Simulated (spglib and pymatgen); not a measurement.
Space group I4/mmm (No. 139); a = b = 3.959 Å, c = 9.552 Å, α = β = γ = 90.00°

```
atom  site  symmetry       x       y       z
----  ----  --------  ------  ------  ------
Pr      2a     4/mmm  0.0000  0.0000  0.0000
Ni      4d      -4m2  0.0000  0.5000  0.2500
P       4e       4mm  0.0000  0.0000  0.3686
```

**Question.** List all atoms of the conventional cell.

**Answer.** 10 atoms, in fractional coordinates:

| atom | x | y | z |
|---|---|---|---|
| Pr | 0.0000 | 0.0000 | 0.0000 |
| Pr | 0.5000 | 0.5000 | 0.5000 |
| Ni | 0.0000 | 0.5000 | 0.2500 |
| Ni | 0.0000 | 0.5000 | 0.7500 |
| Ni | 0.5000 | 0.0000 | 0.2500 |
| Ni | 0.5000 | 0.0000 | 0.7500 |
| P | 0.0000 | 0.0000 | 0.3686 |
| P | 0.0000 | 0.0000 | 0.6314 |
| P | 0.5000 | 0.5000 | 0.1314 |
| P | 0.5000 | 0.5000 | 0.8686 |

The structure is the DFT-relaxed one (GGA, GGA+U or r2SCAN) of Materials Project entry mp-569931. By spglib and pymatgen, symprec 0.01 Å.
